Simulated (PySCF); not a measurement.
Gas-phase reaction: Sn(OH)₂ + 3 SnO₂ ⇌ 2 Sn₂O₂ + 2 HO₂

Method: PySCF energies (xtb for GFN2) plus ideal-gas RRHO corrections (1 bar). † marks an energy on the PBE0/def2-TZVP geometry and frequencies; other levels use their own. MP2 freezes the core. Open shells (unrestricted): HO₂ (multiplicity 2); the rest are closed-shell singlets. GFN2 has no spin-polarisation term. Sn: scalar-relativistic def2 core potential, no spin-orbit coupling. Sn(OH)₂, SnO₂, Sn₂O₂: computed as isolated molecules; such fragments, hydroxides, amides, oligomers or adducts are transient or little studied in the gas. MP2 isn't extrapolated to the basis-set limit.

PBE0/def2-SVP† gives ΔH°(298 K) = -431 kJ.

Problem. What do GFN2-xTB, ωB97X-V/def2-TZVP†, MP2/def2-TZVPP† give?

Solution. GFN2-xTB: 94 kJ; ωB97X-V/def2-TZVP†: -300 kJ; MP2/def2-TZVPP†: -63 kJ. For scale, ΔH°(298 K) is -431 kJ at this level, -304 kJ at ωB97M-V/def2-TZVP†, and runs from -573 to 94 kJ over the 18 levels computed.
